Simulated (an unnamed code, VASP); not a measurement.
## Sn7GeTe8 in two plane-wave programs

Wanted: the spread between two codes on one cell, functional and k mesh. The cell is taken from a series of runs on this material, whose earlier steps may have relaxed, scaled, displaced or heated it; both programs get it as it stands.

Main program and level: unnamed code; plane waves, with VASP 6.6.1 beside it; PBEsol.

**1. The starting structure**

It takes space group Fm-3m (No. 225, cubic). The conventional cell has a = 12.525 Å, b = 12.525 Å, c = 12.525 Å, α = 90.00°, β = 90.00°, γ = 90.00°. Nearest to Te lie 6 Sn at 3.13 Å. Te has 5 Sn at 3.13 Å and 1 Ge at 3.13 Å nearest. Nearest to Sn lie 6 Te at 3.13 Å. Ge has 6 Te at 3.13 Å nearest. Farther neighbours and most contacts between anions are not listed.

**2. The unnamed code: relaxation of cell and atoms, PBEsol**

The unnamed code runs on its PAW soft_1 files.

The relaxed volume is the usual yardstick between codes: in a stiff, nearly cubic crystal its relative difference is about their pressure difference at one cell divided by the bulk modulus.

input.yaml reads:

```yaml
crystal:
  lattice:
    - [0.0, 6.2625, 6.2625]
    - [6.2625, 0.0, 6.2625]
    - [6.2625, 6.2625, 0.0]
  atoms:
    - { symbol: Te, position: [0.25, 0.25, 0.25] }
    - { symbol: Te, position: [0.25, 0.25, 0.75] }
    - { symbol: Te, position: [0.25, 0.75, 0.25] }
    - { symbol: Te, position: [0.25, 0.75, 0.75] }
    - { symbol: Te, position: [0.75, 0.25, 0.25] }
    - { symbol: Te, position: [0.75, 0.25, 0.75] }
    - { symbol: Te, position: [0.75, 0.75, 0.25] }
    - { symbol: Te, position: [0.75, 0.75, 0.75] }
    - { symbol: Sn, position: [0.0, 0.0, 0.0] }
    - { symbol: Sn, position: [0.0, 0.0, 0.5] }
    - { symbol: Sn, position: [0.0, 0.5, 0.0] }
    - { symbol: Sn, position: [0.0, 0.5, 0.5] }
    - { symbol: Sn, position: [0.5, 0.0, 0.0] }
    - { symbol: Sn, position: [0.5, 0.0, 0.5] }
    - { symbol: Sn, position: [0.5, 0.5, 1.0] }
    - { symbol: Ge, position: [0.5, 0.5, 0.5] }
kpoints:
  mp_grid: { grid: [4, 4, 4] }
scf:
  occupations: { method: fermi_dirac, width: 0.02 }
hamiltonian:
  xc: pbesol
  pseudopotentials: { kind: paw, paw: { folder: soft_1 }, xc_functional: pbe }
basis:
  ecutwfc: 600
output:
  forces: true
  stress: true
relax:
  f_tol: 0.005
  max_steps: 70
  cell: { stress_tol: 0.02, p_target: 0 }
```

Command:

```sh
$ dft run input.yaml --threads 4 --pin off --max-ram 10240MiB --backend cpu --events-out ev --progress --plain --runs-dir out
```

Numbers of over 12 decimals in the logs are rounded to 6 here.

Log:

```text
Engine: dft, x86_64-unknown-linux-gnu
Pseudopotentials: kind: paw
Pseudopotential: Te, paw, valence charge 16, recommended cutoff 420 eV (normal), soft_1/Te.paw
Pseudopotential: Sn, paw, valence charge 14, recommended cutoff 420 eV (normal), soft_1/Sn.paw
Pseudopotential: Ge, paw, valence charge 14, recommended cutoff 420 eV (normal), soft_1/Ge.paw
Functional definition: PBEsol
  exchange = pbesol_x
  correlation = pbesol_c
Crystal: 16 atoms, lattice volume = 491.217 Å³
Basis set: ecut = 600 eV, 16361 PW (Γ), exchange–correlation on 144×144×144 points (8 copies of the dense FFT grid, shifted against one another)
Bands: 144, of which v1, the nominal top of the filled ones, is band 120 counted from 1 (119 counted from 0)
Symmetry: 48 space group operations
Space group: Fm-3m (ITA 225), of the structure as read, at distance tolerance 7.9e-5 Å
k-points: 8 of 64
Non-local potential: Te, projectors of the file, l = 0: 2, l = 1: 2, l = 2: 2, l = 3: 1
Non-local potential: Sn, projectors of the file, l = 0: 2, l = 1: 2, l = 2: 2, l = 3: 1
Non-local potential: Ge, projectors of the file, l = 0: 2, l = 1: 2, l = 2: 3, l = 3: 1
PAW form: soft (Blöchl's): semilocal exchange-correlation on the pseudo side does not see the compensation charge
PAW frozen core: Te, regenerated for the run's functional, and the local potential with it (the file was generated under x = pbe(κ = 0.804, μ = 0.219515), c = pbe(β = 0.066725))
PAW frozen core: Sn, regenerated for the run's functional, and the local potential with it (the file was generated under x = pbe(κ = 0.804, μ = 0.219515), c = pbe(β = 0.066725))
PAW frozen core: Ge, regenerated for the run's functional, and the local potential with it (the file was generated under x = pbe(κ = 0.804, μ = 0.219515), c = pbe(β = 0.066725))
PAW one-centre angular grid: Te, 590 points (default); XC on 64 Gauss nodes
PAW one-centre angular grid: Sn, 590 points (default); XC on 64 Gauss nodes
PAW one-centre angular grid: Ge, 590 points (default); XC on 64 Gauss nodes
Initial density: superposition of atomic densities (chi_scale 0.1, normalization cell, long waves kept (reshape's long-wave potential 0.01 eV rms))
Initial wavefunctions: pseudopotential atomic-orbital guess
Functional: x = pbesol(κ = 0.804, μ = 0.123457), c = pbesol(β = 0.046)
SCF iter   1: F=—  HF=-101119.194207 eV  |F-HF|=—  |Δ(HF+E_count)|=         —  Δρ=1.09e-2  dr2=6.41e-1  ethr=3.10e-3  ⟨swp⟩=6.2  Hψ=4346  notcnv=0  defer=2
preconditioner: auto → Resta (q_TF=auto, 2.421 Å⁻¹)  ε∞=4.5  [insulator: Δε(μ)=0.219 eV  Ē_g=8.029 eV  σ=0.020 eV  W_gap=0.74  n_scr=112 (ndim 8)  ℏωp=15.0 eV  f_vac=0.000  D(μ)=1.17/eV (n_scr^D=0)  ε∞_Penn≈4.5]
SCF iter   2: F=—  HF=-101119.135649 eV  |F-HF|=—  |Δ(HF+E_count)|=   5.86e-2  Δρ=6.56e-3  dr2=2.10e-1  ethr=2.67e-4  ⟨swp⟩=2.2  Hψ=1394  notcnv=0  defer=124
SCF iter   3: F=—  HF=-101119.131508 eV  |F-HF|=—  |Δ(HF+E_count)|=   4.14e-3  Δρ=1.27e-3  dr2=1.08e-2  ethr=8.75e-5  ⟨swp⟩=2.0  Hψ=1734  notcnv=0  defer=125
SCF iter   4: F=—  HF=-101119.131326 eV  |F-HF|=—  |Δ(HF+E_count)|=   1.82e-4  Δρ=4.71e-4  dr2=1.49e-3  ethr=4.49e-6  ⟨swp⟩=2.0  Hψ=1725  notcnv=0  defer=125
SCF iter   5: F=—  HF=-101119.131459 eV  |F-HF|=—  |Δ(HF+E_count)|=   1.33e-4  Δρ=1.62e-4  dr2=1.69e-4  ethr=6.21e-7  ⟨swp⟩=2.0  Hψ=1667  notcnv=0  defer=125
SCF iter   6: F=—  HF=-101119.131510 eV  |F-HF|=—  |Δ(HF+E_count)|=   5.11e-5  Δρ=6.04e-5  dr2=2.95e-5  ethr=7.03e-8  ⟨swp⟩=2.0  Hψ=1668  notcnv=0  defer=125
SCF iter   7: F=—  HF=-101119.131437 eV  |F-HF|=—  |Δ(HF+E_count)|=   7.27e-5  Δρ=1.70e-5  dr2=2.00e-6  ethr=1.23e-8  ⟨swp⟩=2.0  Hψ=1703  notcnv=0  defer=125
SCF iter   8: F=-101119.131438 eV  HF=-101119.131438 eV  |F-HF|=7.36e-8  |Δ(HF+E_count)|=   1.26e-6  Δρ=3.80e-6  dr2=7.26e-8  ethr=4.17e-11  ⟨swp⟩=3.8  Hψ=4921  notcnv=0
SCF 1 converged in 8 iterations: F = -101119.131438 eV  dr2 = 7.26e-8
  greatest PAW one-centre occupation: 0.998 electrons in one spin orbital (limit 2), on the Ge atom at site 15 (counted from 0), in its partial waves of l = 2
relax step   1: F+E_penalty+E_count = -101119.13143842 eV  Δ(F+E_penalty+E_count) = +0.000e0 eV  max|allowed force component| = 3.518e-1 eV/Å  Δτ_max = 0.0000 Å  P = -0.346 GPa  Ω = 491.217 Å³  (8 SCF iters, dr2 threshold 1.00e-7 eV, accepted)
[...]
relax step   2: F+E_penalty+E_count = -101119.19920753 eV  Δ(F+E_penalty+E_count) = -6.777e-2 eV  max|allowed force component| = 1.732e-1 eV/Å  Δτ_max = 0.1154 Å  P = +0.187 GPa  Ω = 485.123 Å³  energy of the carried Pulay correction = +1.309e-4 eV  (6 SCF iters, dr2 threshold 1.60e-6 eV, accepted)
[...]
relax step   3: F+E_penalty+E_count = -101119.21934894 eV  Δ(F+E_penalty+E_count) = -2.014e-2 eV  max|allowed force component| = 3.009e-3 eV/Å  Δτ_max = 0.0379 Å  P = -0.037 GPa  Ω = 487.270 Å³  energy of the carried Pulay correction = +8.445e-5 eV  (5 SCF iters, dr2 threshold 1.60e-6 eV, accepted)
[...]
relax step   4: F+E_penalty+E_count = -101119.21940389 eV  Δ(F+E_penalty+E_count) = -5.495e-5 eV  max|allowed force component| = 2.744e-4 eV/Å  Δτ_max = 0.0007 Å  P = -0.004 GPa  Ω = 486.938 Å³  energy of the carried Pulay correction = +9.161e-5 eV  (5 SCF iters, dr2 threshold 3.36e-9 eV, accepted)
[...]
relax step   5: F+E_penalty+E_count = -101119.21930861 eV  Δ(F+E_penalty+E_count) = +9.527e-5 eV  max|allowed force component| = 2.777e-4 eV/Å  Δτ_max = 0.0000 Å  P = -0.004 GPa  Ω = 486.938 Å³  stress off target by 3.65e-3 GPa  SCF on the basis re-selected at this cell (its energy is not comparable with the rows above)  (5 SCF iters)
basis re-selected at this cell: Δ(F+E_penalty+E_count) = +9.527e-5 eV, ΔP = +0.000 GPa vs the last step (what re-selecting the basis moved, of the pressure what is left beyond the Pulay correction that the steps carried, after the strain that the cell walked since its last selection, with what the two solves' SCF thresholds leave and, on support functions, any second-order correction that the steps lacked; it is no m [...]
SCF converged after 5 iterations
Free energy (F): -101119.219309 eV
Harris-Foulkes:  -101119.219309 eV  (|F-HF|=1.46e-11)
Internal energy: -101119.218230 eV  (E = F + TS)
E sigma→0 (E₀):  -101119.218769 eV
Entropy (-TS):   -0.001079 eV (-0.067 meV/atom)
Fermi energy:    9.660103 eV
--- Per-component energies (eV) ---
  E_band       = -2857.882843
  E_kinetic    = 2640.091841
  E_local      = -22372.667666  (includes V_loc(G=0)·N_el)
  E_nonlocal   = 1790.254349
  E_hartree    = 11115.482624
  E_xc         = -1918.498289
  E_vxc        = -1444.775933  (∫ρ·V_xc dr)
  E_paw        = -68777.269026  (= ΣΔE_a)
  E_vpaw       = -5701.750928  (= ΣTr[D̂ρ^β])
  E_aug_tail   = 0.000317  (compensation charges beyond the density's cutoff)
  E_ewald      = -23602.522685
  E_core_change = 5.910304  (= ΣΔE_core)
  E_smearing   = -0.001079  (= −TS)
  E_closure    = 0.000000  (closes the sum)
  Σ components = -101119.219309   (vs F -101119.219309, Δ=0.00e0)
--- Forces (eV/Å), atoms counted from 1 ---
  atom   1  Te     0.00000000     0.00000000     0.00000000
  atom   2  Te     0.00000000    -0.00000000    -0.00027771
  atom   3  Te     0.00000000    -0.00027771     0.00000000
  atom   4  Te     0.00027771    -0.00000000    -0.00000000
  atom   5  Te    -0.00027771     0.00000000     0.00000000
  atom   6  Te    -0.00000000     0.00027771    -0.00000000
  atom   7  Te    -0.00000000    -0.00000000     0.00027771
  atom   8  Te    -0.00000000    -0.00000000    -0.00000000
  atom   9  Sn    -0.00000000     0.00000000    -0.00000000
  atom  10  Sn     0.00000000     0.00000000    -0.00000000
  atom  11  Sn     0.00000000    -0.00000000     0.00000000
  atom  12  Sn     0.00000000     0.00000000     0.00000000
  atom  13  Sn     0.00000000     0.00000000    -0.00000000
  atom  14  Sn     0.00000000     0.00000000    -0.00000000
  atom  15  Sn     0.00000000    -0.00000000    -0.00000000
  atom  16  Ge     0.00000000     0.00000000     0.00000000
  max |Σ_I F_I| component: 3.78e-18 eV/Å
--- Stress (GPa, compression-positive) ---
       -0.003649      -0.000000      -0.000000
       -0.000000      -0.003649      -0.000000
       -0.000000      -0.000000      -0.003649
  P = ⅓ Tr σ = -0.0036 GPa (-0.036 kbar)
--- Relaxed structure (4 steps of the walk, 4 accepted, 1 SCFs on fresh bases) ---
  F+E_penalty+E_count = -101119.21930861 eV   max|allowed force component| = 2.777e-4 eV/Å   (the final SCF, on the basis selected at the relaxed cell)
  cell:  # Å, volume = 486.9378 Å³
    - [0, 6.244263, 6.244263]
    - [6.244263, 0, 6.244263]
    - [6.244263, 6.244263, 0]
  atoms:
    - { symbol: Te, position: [0.25, 0.25, 0.25] }
    - { symbol: Te, position: [0.256243, 0.256243, 0.743757] }
    - { symbol: Te, position: [0.256243, 0.743757, 0.256243] }
    - { symbol: Te, position: [0.256243, 0.743757, 0.743757] }
    - { symbol: Te, position: [0.743757, 0.256243, 0.256243] }
    - { symbol: Te, position: [0.743757, 0.256243, 0.743757] }
    - { symbol: Te, position: [0.743757, 0.743757, 0.256243] }
    - { symbol: Te, position: [0.75, 0.75, 0.75] }
    - { symbol: Sn, position: [5.886287243833482e-19, -2.423765335696146e-19, -2.42376533569614e-19] }
    - { symbol: Sn, position: [1.7312609540686698e-19, 1.7312609540686698e-19, 0.5] }
    - { symbol: Sn, position: [0.0, 0.5, 0.0] }
    - { symbol: Sn, position: [0.0, 0.5, 0.5] }
    - { symbol: Sn, position: [0.5, 0.0, 0.0] }
    - { symbol: Sn, position: [0.5, 0.0, 0.5] }
    - { symbol: Sn, position: [0.5, 0.5, 1.0] }
    - { symbol: Ge, position: [0.5, 0.5, 0.5] }
```

Together with a second run for the bands and any earlier pass of the relaxation (not shown), it took 61 s on 4 threads of AMD EPYC 9B14 (Zen 4), shared host.

In the SCF lines HF is the Harris–Foulkes energy and dr2 the Hartree energy of the density residual, in eV; the loop may stop once dr2 is under the threshold and the program's other checks hold. Hψ counts applications of the Hamiltonian.

[end of part 1 of 2]

[Lines on the potential files, build, host, timing and source positions are cut from VASP's logs without a mark.]

[Logs are printed without paths, hosts, clocks, repeated set-up lines and the standing remarks that a program may print on its own settings, such as how far it seeks lower states.]

[Hosts, paths, dates, database ids (printed as entryN), source tags and the programs' standing remarks are cut or masked in the printed files.]

[VASP runs that did not converge can be left out without a line of their own.]
